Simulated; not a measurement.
p-xylylene (C8H8), SMILES C=c1ccc(=C)cc1.

Coordinates come from a B3LYP-D3(BJ)/def2-SVP optimisation.

Two levels are set side by side: PBE/def2-SVPD and CAM-B3LYP/def2-SVPD. Energy differences of separate SCF runs at the same geometry; the states with an electron removed or added have multiplicity 2 and 2. Differences are taken from unrounded values.

| quantity | CAM-B3LYP |
|---|---|
| vertical ionisation energy (eV) | 7.60 |
| vertical singlet–triplet gap (eV) | 1.83 |

What does PBE give, and how far is it from CAM-B3LYP? (Estimate from the structure and the level; the computed values follow.)


```tsv
quantity	PBE	PBE minus CAM-B3LYP
vertical ionisation energy (eV)	7.60	0.00
vertical singlet–triplet gap (eV)	1.85	0.01
```

On these quantities the two levels nearly agree.
